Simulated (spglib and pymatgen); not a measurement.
## Sm$_{3}$Ga in Pm-3m

Space group Pm-3m (No. 221); a = b = c = 4.8059 Å, α = β = γ = 90.00°

```
atom  site  symmetry       x       y       z
----  ----  --------  ------  ------  ------
Sm      3c    4/mm.m  0.0000  0.5000  0.5000
Ga      1a      m-3m  0.0000  0.0000  0.0000
```

**Question.** Do the factor-group analysis of the Γ-point phonons.

**Answer.** Point group m-3m, 4 atoms in the primitive cell, 12 modes. Γ = 3T1u + T2u. Acoustic: T1u. IR active: 2T1u. Raman active: none. Silent: T2u. (Labels as in phonopy's character tables, standard setting.)

The structure is the DFT-relaxed one (GGA, GGA+U or r2SCAN) of Materials Project entry mp-20366. (spglib and pymatgen; tolerance 0.01 Å.)
